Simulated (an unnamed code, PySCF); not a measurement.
Process, species as SMILES: N#CC#N + 2 C (CH4) → 2 C#N (CHN) [formonitrile] + CC (C2H6) [ethane]
Geometries: B3LYP-D3(BJ)/def2-TZVP minima from the unnamed code. Unstable Hartree-Fock reference: N#CC#N.

Property: bond separation energy (enthalpy at 298 K, with B3LYP-D3(BJ) rigid-rotor harmonic-oscillator terms from PySCF), in kcal/mol. Correlated levels leave the core frozen unless marked. No spin-orbit coupling. Non-relativistic. CBS(X,Y): correlation extrapolated as X^-3; Hartree-Fock from the larger set. [CCSD(T)-MP2]/basis is that difference in the basis named.

From measured enthalpies of formation at 298 K: 3.3 kcal/mol (N#CC#N 74.1, ATcT 1.112; C#N (CHN) 30.9, ATcT 1.112; C (CH4) -17.8, ATcT 1.112; CC (C2H6) -20.0, ATcT 1.112). It holds spin-orbit effects, which the calculations lack, and core correlation, which the frozen-core levels lack.

```json
[
 {"level": "HF/aug-cc-pVDZ", "program": "unnamed code", "bond separation energy (kcal/mol)": "-1.4", "error against measurement": "-4.7"},
 {"level": "revPBE-D4/def2-TZVPD", "program": "unnamed code + dftd4", "bond separation energy (kcal/mol)": "9.3", "error against measurement": "6.0"},
 {"level": "MN15/def2-TZVPD", "program": "PySCF", "bond separation energy (kcal/mol)": "6.2", "error against measurement": "2.9"},
 {"level": "HSE06/def2-TZVPD", "program": "unnamed code", "bond separation energy (kcal/mol)": "7.0", "error against measurement": "3.7"},
 {"level": "CAM-B3LYP/def2-TZVPD", "program": "unnamed code", "bond separation energy (kcal/mol)": "4.9", "error against measurement": "1.6"},
 {"level": "MP2/6-31G", "program": "unnamed code", "bond separation energy (kcal/mol)": "6.9", "error against measurement": "3.6"},
 {"level": "RI-MP2/CBS(cc-pVTZ,cc-pVQZ)+[CCSD(T)-MP2]/cc-pVTZ", "program": "unnamed code", "bond separation energy (kcal/mol)": "3.3", "error against measurement": "0.0"}
]
```

Nearest to the measured value here: RI-MP2/CBS(cc-pVTZ,cc-pVQZ)+[CCSD(T)-MP2]/cc-pVTZ; farthest: revPBE-D4/def2-TZVPD.
